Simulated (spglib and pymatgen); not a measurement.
# K3SbS4 in I-43m

Space group I-43m (No. 217); a = b = c = 7.7559 Å, α = β = γ = 90.00°

| atom | site | symmetry | x | y | z |
|---|---|---|---|---|---|
| K | 6b | -42.m | 0.0000 | 0.0000 | 0.5000 |
| Sb | 2a | -43m | 0.0000 | 0.0000 | 0.0000 |
| S | 8c | .3m | 0.3244 | 0.3244 | 0.3244 |

**Question.** Describe the stacking of atomic layers parallel to (110) and the surface mesh of an ideal cut.

**Answer.** Surface mesh 6.717 Å × 6.717 Å, angle 109.5°, area 42.54 Å². The stacking repeats (up to a lateral shift) every 5.484 Å. Layers (atoms within 0.1 Å grouped), per mesh:

```json
[
 {"layer": "1", "height (Å)": "0.00", "atoms": "K S2 Sb", "gap to next (Å)": "1.93"},
 {"layer": "2", "height (Å)": "1.93", "atoms": "S", "gap to next (Å)": "0.82"},
 {"layer": "3", "height (Å)": "2.74", "atoms": "K2", "gap to next (Å)": "0.82"},
 {"layer": "4", "height (Å)": "3.56", "atoms": "S", "gap to next (Å)": "1.93"}
]
```

Coordinates from mp-9911 of the Materials Project (computed, not measured). Worked out with spglib and pymatgen to 0.01 Å.
